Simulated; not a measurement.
AlF, SMILES `[F][Al]` (excited triplet) (charge 0, multiplicity 3). This triplet is an excited state, 3.28 eV above the relaxed singlet at the level composite: frozen-core CCSD(T) with HF/cc-pV5Z and the correlation energy extrapolated as X^-3 from cc-pVQZ and cc-pV5Z, plus CCSDT(Q) minus CCSD(T) in cc-pVTZ // B3LYP-D3(BJ)/def2-TZVP.

The numbers are results of an electronic-structure code with BLYP/cc-pVTZ // B3LYP-D3(BJ)/def2-TZVP, not measurements.

Input for the program:
```yaml
crystal:
  periodic: [false, false, false]
  atoms:
    - { symbol: F, position_ang: [0.832727, -0.000004, -0.000003] }
    - { symbol: Al, position_ang: [-0.832727, 0.000004, 0.000003] }
basis:
  gaussian: { orbitals: cc-pVTZ }
hamiltonian:
  xc: blyp
magnetization:
  spin_polarized: true
  initial_magnetization: 2
```

Output:

```
Functional definition: BLYP
419 factors; their error is unknown
mean field evaluation 1: about -9310.4191 eV, gradient 3.1e1 eV
mean field evaluation 2: about -9247.7119 eV, gradient 1.3e2 eV
mean field evaluation 4: about -9313.3164 eV, gradient 3.0e0 eV
mean field evaluation 8: about -9313.3375 eV, gradient 2.5e-2 eV
mean field evaluation 16: about -9313.3148 eV, gradient 1.5e0 eV
mean field -9313.33753230 eV, -342.2588415050 hartree, gradient 1.1e-5 eV, S^2 2.000655; 1 other end points of the search recorded, 0 dependent functions left out
reference -9313.33777484 eV, -342.2588504182 hartree; 12, 10 occupied and 52, 54 virtual orbitals, 419 factors
Total energy: -9313.33777484 eV, -342.2588504182 hartree
```
